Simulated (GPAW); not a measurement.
A computed Ag L₃-edge spectrum of one site in a crystal of Ag and Ti. Method: GPAW, revPBE, excited-electron core hole (neutral cell) in a small cell, dipole transitions, broadening that rises with energy.

Energy from the lowest empty level; intensity scaled to a mean of 1 over the first 20 eV:

```
E (eV)  intensity
  -2.0       0.03
  -1.5       0.07
  -1.0       0.17
  -0.5       0.33
   0.0       0.53
   0.5       0.75
   1.0       0.97
   1.5       1.14
   2.0       1.23
   2.5       1.17
   3.0       0.99
   3.5       0.75
   4.0       0.54
   4.5       0.43
   5.0       0.41
   5.5       0.44
   6.0       0.51
   6.5       0.61
   7.0       0.74
   7.5       0.88
   8.0       1.03
   8.5       1.16
   9.0       1.26
   9.5       1.34
  10.0       1.38
  10.5       1.38
  11.0       1.35
  11.5       1.31
  12.0       1.27
  12.5       1.24
  13.0       1.20
  13.5       1.15
  14.0       1.10
  14.5       1.05
  15.0       1.02
  15.5       1.00
  16.0       1.00
  16.5       1.03
  17.0       1.07
  17.5       1.10
  18.0       1.10
  18.5       1.07
  19.0       1.02
  19.5       0.97
  20.0       0.95
  20.5       0.97
  21.0       1.03
  21.5       1.12
  22.0       1.22
  22.5       1.30
  23.0       1.35
  23.5       1.36
  24.0       1.34
  24.5       1.29
  25.0       1.23
  25.5       1.17
  26.0       1.11
  26.5       1.05
  27.0       1.00
  27.5       0.96
  28.0       0.94
  28.5       0.93
  29.0       0.93
  29.5       0.95
  30.0       0.97
  30.5       0.98
  31.0       0.99
  31.5       0.98
  32.0       0.96
```

Which coordination does this site have?

At an L edge the dipole rule selects empty d and s states; the absorber's d shell is nominally full, so the onset shows only d character mixed into the empty bands. It is atom 1 of Ti3Ag (P4/mmm), with 8 Ti at 2.88 Å and 4 Ti at 2.96 Å (distorted cuboctahedral, site symmetry 4/mmm). Its main maxima below 30 eV lie at 2.0 eV (1.23), 10.2 eV (1.38), 17.8 eV (1.10) and 23.4 eV (1.36). A near-edge spectrum doesn't fix the structure by itself; it is matched against candidates. Only the L₃ part is meant: spin–orbit coupling of the core level isn't computed and the L₂ copy isn't added. The script folds with a Gaussian, whereas the core hole's own line is a Lorentzian, so the onset is too steep and the first peak too high. Lifetime broadening is put in by hand, and intensities beyond about 20 eV depend on it and on the partial waves. The structure is a published determination, not relaxed.

Measured cost of this study's runs, whether or not they are used above (GPAW, revPBE, Ti3Ag, cutoff 430 eV), all on 4 MPI ranks of Arm Neoverse V2, shared host:

| run | atoms | k-mesh | spectrum's k-mesh | empty bands | core hole | wall time |
| --- | --- | --- | --- | --- | --- | --- |
| SCF | 4 | 6×6×6 | – | – | – | 15 s |
| core-level spectrum | 16 | 3×3×3 | 4×4×4 | 227 | XCH | 6 min |

[Banner, clock and machine lines of the logs are left out without a mark of their own.]

[Logs are printed without paths, hosts, clocks, repeated set-up lines and the standing remarks that a program may print on its own settings, such as how far it seeks lower states.]

[Hosts, paths, dates, database ids (printed as entryN), source tags and the programs' standing remarks are cut or masked in the printed files.]

[Lists of maxima count a maximum above −3 eV only where it reaches 4 % of the highest in the window and stands out from its surroundings by 2 % of it (1.5 % where it reaches 55 %); shoulders and weaker maxima are passed over, and of the rest the first, up to two pre-edge ones and the few strongest are named.]
